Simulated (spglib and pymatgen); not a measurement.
```cif
data_Li8S12Te4
_chemical_formula_sum 'Li8 Te4 S12'
_space_group_name_H-M_alt 'P21/c'
_space_group_IT_number 14
_space_group_name_Hall '-P 2ybc'
_cell_length_a 5.39049
_cell_length_b 11.51507
_cell_length_c 7.86951
_cell_angle_alpha 90.000
_cell_angle_beta 91.494
_cell_angle_gamma 90.000
loop_
_space_group_symop_operation_xyz
  'x, y, z'
  '-x, -y, -z'
  '-x, y+1/2, -z+1/2'
  'x, -y+1/2, z+1/2'
loop_
_atom_site_label
_atom_site_type_symbol
_atom_site_symmetry_multiplicity
_atom_site_Wyckoff_symbol
_atom_site_fract_x
_atom_site_fract_y
_atom_site_fract_z
_atom_site_occupancy
Li1 Li 4 e 0.74088 0.22864 0.14558 1
Li2 Li 4 e 0.23959 0.08684 0.36958 1
Te1 Te 4 e 0.28095 0.41317 0.31672 1
S1 S 4 e 0.28101 0.90226 0.13659 1
S2 S 4 e 0.25494 0.57294 0.12998 1
S3 S 4 e 0.23177 0.25556 0.12232 1
```

**Question.** Do the factor-group analysis of the Γ-point phonons.

**Answer.** Point group 2/m, 24 atoms in the primitive cell, 72 modes. Γ = 18Ag + 18Bg + 18Au + 18Bu. Acoustic: Au + 2Bu. IR active: 17Au + 16Bu. Raman active: 18Ag + 18Bg. Silent: none. (Labels as in phonopy's character tables, standard setting.)

**Question.** State what symmetry allows for the dielectric, piezoelectric and elastic tensors.

**Answer.** 
* **Point group**: 2/m
* **Centre of inversion**: yes
* **Chiral (Sohncke) group**: no
* **Spontaneous polarisation**: forbidden
* **Dielectric tensor**: 4 independent; non-zero ε11, ε22, ε33, ε13
* **Piezoelectric tensor**: all zero
* **Elastic tensor**: 13 independent; non-zero C11, C12, C13, C15, C22, C23, C25, C33, C35, C44, C46, C55, C66

(Cartesian frame: b along y, a along x; Voigt indices.)

Coordinates from mp-558731 of the Materials Project (computed, not measured). By spglib and pymatgen, symprec 0.01 Å.
